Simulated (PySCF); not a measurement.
Zn(Br)(GeH3) (BrGeH₃Zn), SMILES [GeH3][Zn][Br].

Geometry optimised at PBE-D3(BJ)/def2-SVP.

Two levels are set side by side: PBE/def2-TZVPD (PySCF) and B3LYP/def2-TZVPD (PySCF). Same geometry, gas phase. Differences are taken from unrounded values.

```
quantity                     B3LYP
---------------------------  -----
orbital gap (eV)              6.56
highest occupied level (eV)  -7.95
lowest empty level (eV)      -1.39
dipole moment (D)             1.94
mean polarisability (bohr³)   88.7
```

Question: What does PBE give, and how far is it from B3LYP? (An estimate is asked for; the answer gives what the named calculation found.)

Answer: 
```
quantity                       PBE  PBE minus B3LYP
---------------------------  -----  ---------------
orbital gap (eV)              5.16            -1.39
highest occupied level (eV)  -7.05             0.90
lowest empty level (eV)      -1.89            -0.49
dipole moment (D)             1.90            -0.04
mean polarisability (bohr³)   91.5              2.8
```

PBE's occupied levels lie high since its potential decays too fast outside the molecule; exact exchange lowers them and widens the gap. Loosely held outer electrons make PBE densities more polarisable. Differences between two approximate levels are no errors against the true value.

Rough cost on one machine, each run with all the roots and properties that it gave: B3LYP against PBE within a factor of 2.
